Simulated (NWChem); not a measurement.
A series in which one site is exchanged, each optimised at PBE0/def2-SVP with NWChem, gas phase unless a solvent is named. This build's default masses of Se (78.918 u) and Br (79.917 u) are each other's, which moves their modes by up to 0.6 %. Some are not confirmed as minima by frequencies. def2 effective core potentials on I; no spin-orbit coupling.

A: C=C(Cl)[SiH3] (C₂H₅ClSi; site = Cl)
B: C=C([SiH3])I (C$_{2}$H$_{5}$ISi; site = I)
C: C=C(F)[SiH3] (C2H5FSi; site = F)
D: C=C([SiH3])Br (C₂H₅BrSi; site = Br)

Values for A:

```
Property                                              Value
----------------------------------------------------  -----
dipole (D), PBE0/def2-SVP                              1.33
vertical ionisation energy, ΔSCF, PBE/def2-SVP (eV)    9.53
vertical ionisation energy, ΔSCF, PBE0/def2-SVP (eV)   9.75
static polarisability, PBE0/def2-SVPD (bohr³)          67.8
lowest singlet excitation, PBE0/def2-SVPD, TDA (eV)    6.30
```

How do these values change for the other members?


```json
[
 {"change from A": "dipole (D), PBE0/def2-SVP", "B": "-0.07", "C": "-0.07", "D": "+0.01"},
 {"change from A": "vertical ionisation energy, ΔSCF, PBE/def2-SVP (eV)", "B": "-0.54", "C": "+0.25", "D": "-0.18"},
 {"change from A": "vertical ionisation energy, ΔSCF, PBE0/def2-SVP (eV)", "B": "-0.56", "C": "+0.23", "D": "-0.18"},
 {"change from A": "static polarisability, PBE0/def2-SVPD (bohr³)", "B": "+21.5", "C": "-13.1", "D": "+7.7"},
 {"change from A": "lowest singlet excitation, PBE0/def2-SVPD, TDA (eV)", "B": "-1.61", "C": "+0.65", "D": "-0.56"}
]
```
